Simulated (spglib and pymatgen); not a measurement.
Space group P4/mbm (No. 127); a = b = 7.602 Å, c = 3.905 Å, α = β = γ = 90.00°

| atom | site | symmetry | x | y | z |
|---|---|---|---|---|---|
| La | 4h | m.2m | 0.3281 | 0.1719 | 0.5000 |
| Mg | 2a | 4/m.. | 0.0000 | 0.0000 | 0.0000 |
| Ni | 4g | m.2m | 0.1201 | 0.3799 | 0.0000 |

The cell is strained by +3 % along [110]; perpendicular directions and fractional coordinates are kept.

Give the symmetry of the changed crystal and its independent sites.

Orthorhombic, point group mmm (order 8, from 16), Pearson symbol oS20. (No energy is implied.) Sites in one of the equivalent settings:

Space group Cmmm (No. 65); a = 10.7504 Å, b = 11.0729 Å, c = 3.9053 Å, α = 90.00°, β = 90.00°, γ = 90.00°

```
atom  site  symmetry       x       y       z
----  ----  --------  ------  ------  ------
La      4j       m2m  0.5000  0.1719  0.5000
La      4h       2mm  0.3281  0.5000  0.5000
Mg      4e     ..2/m  0.2500  0.2500  0.0000
Ni      4i       m2m  0.0000  0.1201  0.0000
Ni      4g       2mm  0.3799  0.0000  0.0000
```

Structure: Materials Project mp-4952, relaxed with DFT. By spglib and pymatgen, symprec 0.01 Å.
